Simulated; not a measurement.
Level of theory: the program with frozen-core CCSD(T)/def2-TZVPP // PBE0-D3(BJ)/def2-TZVP. The geometry is that of the parent before the electron was removed.

Input for the program:
```yaml
crystal:
  periodic: [false, false, false]
  atoms:
    - { symbol: C, position_ang: [-0.91901, 0.14162, -0.38219] }
    - { symbol: Si, position_ang: [0.643745, 0.064944, 0.256829] }
    - { symbol: Br, position_ang: [1.647425, -1.808361, 0.789751] }
    - { symbol: H, position_ang: [-1.531707, -0.729792, -0.572673] }
    - { symbol: H, position_ang: [-1.350645, 1.107036, -0.622215] }
    - { symbol: H, position_ang: [1.510191, 1.224552, 0.5305] }
basis:
  gaussian: { orbitals: def2-TZVPP }
correlation:
  method: ccsd_t
total_charge: 1
magnetization:
  spin_polarized: true
  initial_magnetization: 1
```

Output:

```
Functional definition: HF
988 factors; integrals over basis functions are off by at most 1.3e-3 eV
mean field evaluation 1: about -78929.8865 eV, gradient 2.0e1 eV
mean field evaluation 2: about -78929.8898 eV, gradient 2.0e1 eV
mean field evaluation 4: about -78932.2084 eV, gradient 2.1e0 eV
mean field evaluation 8: about -78932.2705 eV, gradient 1.7e-1 eV
mean field evaluation 16: about -78931.8712 eV, gradient 8.1e0 eV
mean field evaluation 32: about -78929.1893 eV, gradient 2.1e-2 eV
mean field evaluation 64: about -78929.0971 eV, gradient 1.0e0 eV
mean field -78932.27178105 eV, -2900.7074857380 hartree, gradient 1.7e-6 eV, S^2 0.757856; 1 other end points of the search recorded, 0 dependent functions left out
determinant -78932.27178105 eV, -2900.7074857380 hartree, with singles and doubles -78947.03412537 eV, -2901.2499918857 hartree
determinant -78929.18929434 eV, -2900.5942064411 hartree, with singles and doubles -78944.33914884 eV, -2901.1509533247 hartree
15 core orbitals not correlated
reference -78932.27178105 eV, -2900.7074857380 hartree; 14, 13 occupied and 134, 135 virtual orbitals, 988 factors
second order -13.76154995 eV of doubles, -0.00000000 eV of singles
cycle   1  -14.61932085 eV  change   -7.7e-1 eV  update   2.2e-2
cycle   2  -14.64193274 eV  change   -2.3e-2 eV  update   5.3e-3
cycle   3  -14.64244036 eV  change   -5.1e-4 eV  update   3.0e-3
cycle   4  -14.64408138 eV  change   -1.6e-3 eV  update   1.6e-3
cycle   5  -14.64467158 eV  change   -5.9e-4 eV  update   1.0e-3
cycle   6  -14.64489462 eV  change   -2.2e-4 eV  update   3.9e-4
cycle   7  -14.64500033 eV  change   -1.1e-4 eV  update   1.8e-4
cycle   8  -14.64498647 eV  change    1.4e-5 eV  update   5.7e-5
cycle   9  -14.64497391 eV  change    1.3e-5 eV  update   2.6e-5
perturbative correction -0.53774727 eV, -0.0197618477 hartree
Total energy: -78947.45450222 eV, -2901.2654404501 hartree
```

Cost: very roughly 4 core-minutes.
